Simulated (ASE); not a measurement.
SiC (zinc blende; 3C polytype), cell Si32C32, begun in the crystal structure, held near 10 GPa [in the run: it stayed crystalline; mean temperature 2257 K (target 2250 K)]; MD at a mean temperature of 2257 K and a mean pressure of 10.1 GPa, 3.0 ps sampled (in preparation the cell's shape was held).

Problem. Estimate the Si-C-Si angle; coordination of Si (bonds up to C-Si 2.70 Å); volume per atom; coordination of C (bonds up to C-Si 2.70 Å) that the machine-learned potential CHGNet 0.3.0 in ASE returns for this input.

Solution. 
Si-C-Si angle: mean 109°, spread 8°, most frequent near 110°
coordination of Si (bonds up to C-Si 2.70 Å): 4.00 (4-fold 100 %)
volume per atom: 10.3 Å³
coordination of C (bonds up to C-Si 2.70 Å): 4.00 (4-fold 100 %)
